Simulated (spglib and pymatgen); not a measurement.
Simulated powder pattern, Co Kα, λ = 1.79026 Å (kinematic, ideal powder, no thermal factors, no anomalous dispersion; the 14 strongest lines at most, above 1 %, up to 2θ = 90°):

```tsv
2θ (°)	I/Imax (%)
17.28	17
20.29	20
33.08	27
33.09	57
34.96	40
37.03	42
40.80	18
41.60	100
41.63	26
44.53	39
46.88	17
57.83	19
80.00	15
85.32	12
```

Task: Which structure gives this pattern?
(A) SrAg, Pnma (No. 62), a = 16.8359 Å, b = 4.7254 Å, c = 6.3729 Å, α = β = γ = 90.00°
(B) SrI2, Pnma (No. 62), a = 12.5362 Å, b = 5.0155 Å, c = 8.5010 Å, α = β = γ = 90.00°
(C) SrCl2, Fm-3m (No. 225), a = b = c = 6.9995 Å, α = β = γ = 90.00°
(D) Sr2Si, Pnma (No. 62), a = 8.1075 Å, b = 5.1525 Å, c = 9.5940 Å, α = β = γ = 90.00°

Result: A, SrAg, Pnma (No. 62), a = 16.8359 Å, b = 4.7254 Å, c = 6.3729 Å, α = β = γ = 90.00°

Other candidates: Sr2Si, DFT-relaxed, Materials Project mp-1106; SrCl2, DFT-relaxed, Materials Project mp-23209; SrI2, DFT-relaxed, Materials Project mp-568284.

Coordinates from mp-30355 of the Materials Project (computed, not measured). Analysis: spglib and pymatgen, 0.01 Å.
